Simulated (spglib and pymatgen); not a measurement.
# Ba2IrO4 in I4/mmm

Space group I4/mmm (No. 139); a = 4.0331 Å, b = 4.0331 Å, c = 13.4368 Å, α = 90.00°, β = 90.00°, γ = 90.00°

```
atom  site  symmetry       x       y       z
----  ----  --------  ------  ------  ------
Ba      4e       4mm  0.0000  0.0000  0.3549
Ir      2a     4/mmm  0.0000  0.0000  0.0000
O       4c      mmm.  0.0000  0.5000  0.0000
O       4e       4mm  0.0000  0.0000  0.1542
```

Problem. Describe the stacking of atomic layers parallel to (100) and the surface mesh of an ideal cut.

Solution. Surface mesh 4.033 Å × 13.437 Å, angle 90.0°, area 54.19 Å². The stacking repeats (up to a lateral shift) every 2.017 Å. Layers (atoms within 0.1 Å grouped), per mesh:

```
layer  height (Å)      atoms  formal charge  gap to next (Å)
-----  ----------  ---------  -------------  ---------------
1            0.00  Ba2 Ir O4              0             2.02
```

With formal charges Ba +2, Ir +4, O -2: every layer is neutral, Tasker type I (non-polar).

The structure is the DFT-relaxed one (GGA, GGA+U or r2SCAN) of Materials Project entry mp-755117. Analysis: spglib and pymatgen, 0.01 Å.
